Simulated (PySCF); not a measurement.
Gas-phase reaction: 5 ethylsilane + C₂H₃ (vinyl) = SiH₃ + 4 (CH₃)₃SiH

Energies from PySCF, thermal terms from the rigid-rotor harmonic-oscillator model, ideal gas at 1 bar. † marks an energy on the PBE0/def2-TZVP geometry and frequencies; other levels use their own. Open shells (unrestricted): C₂H₃ (vinyl) (multiplicity 2), SiH₃ (multiplicity 2); the rest are closed-shell singlets. B3LYP is the form with VWN-RPA correlation.

```json
[
 {"level": "B3LYP/def2-TZVP†", "ΔH°(298 K), kJ": "-482"},
 {"level": "PBE/def2-TZVP†", "ΔH°(298 K), kJ": "…"},
 {"level": "PBE0/def2-TZVP", "ΔH°(298 K), kJ": "…"},
 {"level": "r2SCAN/def2-TZVP†", "ΔH°(298 K), kJ": "-539"},
 {"level": "ωB97M-V/def2-TZVP†", "ΔH°(298 K), kJ": "…"},
 {"level": "ωB97X-V/def2-TZVP†", "ΔH°(298 K), kJ": "-513"}
]
```

Task: Some entries are withheld; supply them.

Result: 
- PBE/def2-TZVP†, ΔH°(298 K), kJ: -514
- PBE0/def2-TZVP, ΔH°(298 K), kJ: -525
- ωB97M-V/def2-TZVP†, ΔH°(298 K), kJ: -528
